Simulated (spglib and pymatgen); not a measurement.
Space group P4/nbm, origin choice 1 (No. 125); a = b = 10.9229 Å, c = 5.3593 Å, α = β = γ = 90.00°

| atom | site | symmetry | x | y | z |
|---|---|---|---|---|---|
| K | 4f | ..2/m | 0.2500 | 0.2500 | 0.5000 |
| Sr | 2b | 422 | 0.5000 | 0.5000 | 0.5000 |
| V | 8k | .2. | 0.0000 | 0.2799 | 0.0000 |
| O | 16n | 1 | 0.1945 | 0.0456 | 0.2376 |
| O | 8m | ..m | 0.1245 | 0.3755 | 0.1039 |

Q: Do the factor-group analysis of the Γ-point phonons.

A: Point group 4/mmm, 38 atoms in the primitive cell, 114 modes. Γ = 6A1g + 7A2g + 5B1g + 7B2g + 13Eg + 6A1u + 10A2u + 8B1u + 7B2u + 16Eu. Acoustic: A2u + Eu. IR active: 9A2u + 15Eu. Raman active: 6A1g + 5B1g + 7B2g + 13Eg. Silent: 7A2g + 6A1u + 8B1u + 7B2u. (Labels as in phonopy's character tables, standard setting.)

Coordinates from mp-19075 of the Materials Project (computed, not measured). By spglib and pymatgen, symprec 0.01 Å.
